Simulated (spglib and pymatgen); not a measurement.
Simulated powder pattern, Fe Kα, λ = 1.93735 Å (kinematic, ideal powder, no thermal factors, no anomalous dispersion; the 14 strongest lines at most, above 1 %, up to 2θ = 90°):

```csv
2θ (°),I/Imax (%)
15.62,25
23.01,80
34.09,64
35.38,41
39.40,71
42.62,100
46.68,42
47.01,31
52.66,33
60.19,23
68.15,22
68.41,30
72.98,20
86.90,20
```

Question: Pick the candidate that matches the pattern.
A) Nd4(SiS4)3, R3c, hexagonal axes (No. 161), a = b = 19.2042 Å, c = 7.9549 Å, α = β = 90.00°, γ = 120.00°
B) Sm3Si6N11, P4bm (No. 100), a = b = 10.0099 Å, c = 4.8547 Å, α = β = γ = 90.00°
C) Nd3Si3Ni, Imm2 (No. 44), a = 4.0293 Å, b = 4.3299 Å, c = 18.0058 Å, α = β = γ = 90.00°
D) Nd3Si6N11, P4bm (No. 100), a = b = 10.0813 Å, c = 4.8573 Å, α = β = γ = 90.00°

Answer: D, Nd3Si6N11, P4bm (No. 100), a = b = 10.0813 Å, c = 4.8573 Å, α = β = γ = 90.00°

Other candidates: Nd3Si3Ni, DFT-relaxed, Materials Project mp-1220236; Sm3Si6N11, DFT-relaxed, Materials Project mp-16995; Nd4(SiS4)3, DFT-relaxed, Materials Project mp-1202775.

Coordinates from mp-1209932 of the Materials Project (computed, not measured). Analysis: spglib and pymatgen, 0.01 Å.
